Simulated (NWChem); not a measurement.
|  | SMILES | formula | geometry optimised at |
|---|---|---|---|
| A | C(#C)C=C(Cl)Cl | C4H2Cl2 | PBE0/def2-SVP |
| B | FC[SiH3] | CH5FSi | PBE-D3(BJ)/def2-SVP |
| C | [NH2][Al]([CH]=C)[NH2] | C2H7AlN2 | PBE0/def2-SVP |
| D | C[Si](C)(F)F | C2H6F2Si | PBE0/def2-SVP |

### Question
Rank by dipole moment, lowest first, as NWChem gives it at N12/def2-SVP. Flexible species stand in one conformer each, which need not be the lowest.

### Answer
A (0.66 D), C (0.95 D), B (1.55 D), D (2.49 D)
